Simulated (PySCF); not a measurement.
B3LYP has the VWN-RPA correlation part, as in Gaussian. 

```xyz
15

C      1.7728    -0.4313     0.4997
Si    -0.0065     0.0872     0.2382
C     -1.0905    -1.3934    -0.1381
C     -0.1447     1.3456    -1.1425
S     -0.5933     0.9815     2.1236
H      2.1673    -0.8990    -0.4057
H      2.4037     0.4271     0.7370
H      1.8587    -1.1516     1.3151
H     -2.1375    -1.0999    -0.2385
H     -1.0255    -2.1369     0.6577
H     -0.7847    -1.8662    -1.0754
H      0.1751     0.9107    -2.0933
H     -1.1747     1.6881    -1.2618
H      0.4774     2.2184    -0.9386
H     -1.8475     1.2745     1.7393
```

Charge 0, multiplicity 1.

**Question.** Give the Mulliken and meta-Löwdin atomic charges from B3LYP-D3(BJ)/def2-TZVP run with PySCF.

**Answer.** 
```csv
atom,Mulliken (e),meta-Löwdin (e)
C1,-0.46,-0.60
Si2,0.46,0.94
C3,-0.43,-0.60
C4,-0.43,-0.60
S5,-0.34,-0.34
H6,0.12,0.12
H7,0.13,0.13
H8,0.13,0.13
H9,0.11,0.12
H10,0.13,0.13
H11,0.11,0.12
H12,0.11,0.12
H13,0.11,0.12
H14,0.13,0.13
H15,0.13,0.09
```
